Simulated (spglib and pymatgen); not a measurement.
# NaTaO$_{3}$ structure problem

Input:

```yaml
crystal:
  lattice:
    - [5.47713, 0.00000, 0.00000]
    - [0.00000, 5.47713, 0.00000]
    - [0.00000, 0.00000, 3.95914]
  atoms:
    - { symbol: Na, position: [0.00000, 0.50000, 0.50000] }
    - { symbol: Na, position: [0.50000, 0.00000, 0.50000] }
    - { symbol: Ta, position: [0.00000, 0.00000, 0.00000] }
    - { symbol: Ta, position: [0.50000, 0.50000, 0.00000] }
    - { symbol: O, position: [0.69662, 0.19662, 0.00000] }
    - { symbol: O, position: [0.30338, 0.80338, 0.00000] }
    - { symbol: O, position: [0.80338, 0.69662, 0.00000] }
    - { symbol: O, position: [0.19662, 0.30338, 0.00000] }
    - { symbol: O, position: [0.00000, 0.00000, 0.50000] }
    - { symbol: O, position: [0.50000, 0.50000, 0.50000] }
```

### Question
What is the symmetry of this crystal? Give space group, standard cell and sites.

### Answer
Tetragonal, point group 4/mmm, Pearson symbol tP10; the primitive cell holds 10 atoms. Sites, in one of the equivalent choices of origin:

Space group P4/mbm (No. 127); a = 5.4771 Å, b = 5.4771 Å, c = 3.9591 Å, α = 90.00°, β = 90.00°, γ = 90.00°

```
atom  site  symmetry       x       y       z
----  ----  --------  ------  ------  ------
Na      2c      m.mm  0.0000  0.5000  0.5000
Ta      2a     4/m..  0.0000  0.0000  0.0000
O       4g      m.2m  0.1966  0.3034  0.0000
O       2b     4/m..  0.5000  0.5000  0.5000
```

Coordinates from mp-4675 of the Materials Project (computed, not measured). Worked out with spglib and pymatgen to 0.01 Å.
